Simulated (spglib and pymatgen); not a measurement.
**Rb₂Mn₃Se₄: a form to analyse**

```yaml
crystal:
  lattice:
    - [-3.10229, 5.92835, 7.12050]
    - [3.10229, -5.92835, 7.12050]
    - [3.10229, 5.92835, -7.12050]
  atoms:
    - { symbol: Rb, position: [0.62125, 0.73628, 0.35753] }
    - { symbol: Rb, position: [0.37875, 0.26372, 0.64247] }
    - { symbol: Rb, position: [0.87875, 0.23628, 0.11503] }
    - { symbol: Rb, position: [0.12125, 0.76372, 0.88497] }
    - { symbol: Mn, position: [0.02281, 0.25000, 0.77281] }
    - { symbol: Mn, position: [0.97719, 0.75000, 0.22719] }
    - { symbol: Mn, position: [0.47719, 0.25000, 0.22719] }
    - { symbol: Mn, position: [0.52281, 0.75000, 0.77281] }
    - { symbol: Mn, position: [0.25000, 0.75000, 0.50000] }
    - { symbol: Mn, position: [0.75000, 0.25000, 0.50000] }
    - { symbol: Se, position: [0.72172, 0.57652, 0.58912] }
    - { symbol: Se, position: [0.27828, 0.42348, 0.41088] }
    - { symbol: Se, position: [0.98740, 0.13260, 0.41088] }
    - { symbol: Se, position: [0.01260, 0.86740, 0.58912] }
    - { symbol: Se, position: [0.77828, 0.36740, 0.85480] }
    - { symbol: Se, position: [0.22172, 0.63260, 0.14520] }
    - { symbol: Se, position: [0.51260, 0.92348, 0.14520] }
    - { symbol: Se, position: [0.48740, 0.07652, 0.85480] }
```

Q: Give it as an XYZ file.

A: 
```xyz
18
Lattice="-3.1023 5.9284 7.1205 3.1023 -5.9284 7.1205 3.1023 5.9284 -7.1205" Properties=species:S:1:pos:R:3 pbc="T T T"
Rb     1.4660     1.4376     7.1205
Rb     1.6363     4.4907     0.0000
Rb    -1.6363     4.4907     7.1205
Rb     4.7386     1.4376     0.0000
Mn     3.1023     3.2346    -3.5602
Mn     0.0000     2.6937    10.6807
Mn     0.0000     2.6937     3.5602
Mn     3.1023     3.2346     3.5603
Mn     3.1023     0.0000     3.5602
Mn     0.0000     5.9284     3.5602
Se     1.3772     4.3533     5.0493
Se     1.7251     1.5750     2.0712
Se    -1.3772     7.5034     5.0493
Se     4.4795    -1.5750     2.0712
Se     1.3772     7.5034     2.0712
Se     1.7251    -1.5750     5.0493
Se     1.7251    -1.5750     9.1917
Se     1.3772     7.5034    -2.0712
```

The structure is the DFT-relaxed one (GGA, GGA+U or r2SCAN) of Materials Project entry mp-4052. (spglib and pymatgen; tolerance 0.01 Å.)
